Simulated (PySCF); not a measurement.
Gas-phase reaction: B₂O₃ + SO ⇌ B₂O₂ + SO₂

Energies from PySCF (xtb for GFN2), thermal terms from the rigid-rotor harmonic-oscillator model, ideal gas at 1 bar. 'Table' is the NASA 1993 thermochemical table (part measured, part estimated). † marks an energy on the PBE0/def2-TZVP geometry and frequencies; other levels use their own. CCSD(T) freezes the core. 6-31G* has spherical d functions here. Open shells (unrestricted): SO (multiplicity 3); the rest are closed-shell singlets. GFN2 has no spin-polarisation term. B3LYP is the form with VWN-RPA correlation. CCSD(T) isn't extrapolated to the basis-set limit; its ΔH°(298 K) is 175.4 kJ in def2-SVP and 87.4 kJ in def2-TZVPP. The harmonic model lacks anharmonicity and excited electronic states, which grow with temperature; levels with a mode under 35 cm⁻¹ are left out. Soft modes under 120 cm⁻¹ make the harmonic entropy rough for B₂O₃. The table's entry may be an old estimate for B₂O₃, SO, B₂O₂ (not checked at source). Warning, large T1 diagnostic: B₂O₂, SO₂ (CCSD(T)/def2-SVP†). Warning, point group unlike the PBE0 one: B₂O₃ (GFN2-xTB).

ΔH° and ΔS° at 298 K: table 78 kJ, -15 J/K; B3LYP/6-31G* 166 kJ, -13 J/K; BLYP/def2-TZVP† 89 kJ, -11 J/K; CCSD(T)/def2-SVP† 175 kJ, -11 J/K; GFN2-xTB 85 kJ, -9 J/K.

**Question.** With the heat capacities included, give log10 K at 600, 1000, 1200, 1800, 2500 K for each.

**Answer.** 
| T (K) | table | B3LYP/6-31G* | BLYP/def2-TZVP† | CCSD(T)/def2-SVP† | GFN2-xTB |
|---|---|---|---|---|---|
| 600 | -7.6 | -15.2 | -8.3 | -15.9 | -7.9 |
| 1000 | -4.9 | -9.3 | -5.2 | -9.7 | -5.0 |
| 1200 | -4.2 | -7.9 | -4.4 | -8.2 | -4.3 |
| 1800 | -3.0 | -5.5 | -3.1 | -5.6 | -3.1 |
| 2500 | -2.4 | -4.1 | -2.4 | -4.2 | -2.4 |
Ten kJ in ΔG° is worth 0.87 decades in K at 600 K and 0.21 at 2500 K. Holding ΔH° and ΔS° at their 298 K values would give -2.4 (table), -4.2 (B3LYP/6-31G*), -2.5 (BLYP/def2-TZVP†) at 2500 K.
